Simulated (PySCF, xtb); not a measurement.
AlH2, SMILES [AlH2], multiplicity 2.

Harmonic wavenumbers (cm⁻¹) from GFN2-xTB (xtb) at its own minimum, in rising order: 552, 1592, 1607.

### Question
What does ωB97X-D3(BJ)/def2-TZVPD in PySCF give at its own minimum? (An estimate is asked for; the answer gives what the named calculation found.)

### Answer
778, 1853, 1885. Paired by order, the mean absolute difference is 255 cm⁻¹ and the zero-point energies are 5.4 and 6.5 kcal/mol.
